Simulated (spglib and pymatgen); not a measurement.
Space group Immm (No. 71); a = 2.7222 Å, b = 3.8048 Å, c = 8.3691 Å, α = 90.00°, β = 90.00°, γ = 90.00°

| atom | site | symmetry | x | y | z |
|---|---|---|---|---|---|
| V | 2a | mmm | 0.0000 | 0.0000 | 0.0000 |
| Pt | 4i | mm2 | 0.0000 | 0.0000 | 0.3393 |

Decompose the zone-centre vibrations into irreducible representations and say which are IR or Raman active.

Point group mmm, 3 atoms in the primitive cell, 9 modes. Γ = Ag + B2g + B3g + 2B1u + 2B2u + 2B3u. Acoustic: B1u + B2u + B3u. IR active: B1u + B2u + B3u. Raman active: Ag + B2g + B3g. Silent: none. (Labels as in phonopy's character tables, standard setting.)

Structure: Materials Project mp-12108, relaxed with DFT. (spglib and pymatgen; tolerance 0.01 Å.)
